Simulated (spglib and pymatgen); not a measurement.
## YbB2Ru3 in P6/mmm

```cif
data_B2Ru3Yb
_chemical_formula_sum 'Yb1 B2 Ru3'
_space_group_name_H-M_alt 'P6/mmm'
_space_group_IT_number 191
_space_group_name_Hall '-P 6 2'
_cell_length_a 5.56334
_cell_length_b 5.56334
_cell_length_c 2.94844
_cell_angle_alpha 90.000
_cell_angle_beta 90.000
_cell_angle_gamma 120.000
loop_
_atom_site_label
_atom_site_type_symbol
_atom_site_symmetry_multiplicity
_atom_site_Wyckoff_symbol
_atom_site_fract_x
_atom_site_fract_y
_atom_site_fract_z
_atom_site_occupancy
Yb1 Yb 1 a 0.00000 0.00000 0.00000 1
B1 B 2 c 0.33333 0.66667 0.00000 1
Ru1 Ru 3 g 0.50000 0.50000 0.50000 1
```

Problem. What layers does a cut along (100) meet, and what is the surface unit cell?

Solution. Surface mesh 2.948 Å × 5.563 Å, angle 90.0°, area 16.40 Å². The stacking repeats (up to a lateral shift) every 4.818 Å. Layers (atoms within 0.1 Å grouped), per mesh:

```
layer  height (Å)  atoms  gap to next (Å)
-----  ----------  -----  ---------------
1            0.00      B             0.80
2            0.80    Ru2             0.80
3            1.61      B             1.61
4            3.21  Ru Yb             1.61
```

Coordinates from mp-3268 of the Materials Project (computed, not measured). By spglib and pymatgen, symprec 0.01 Å.
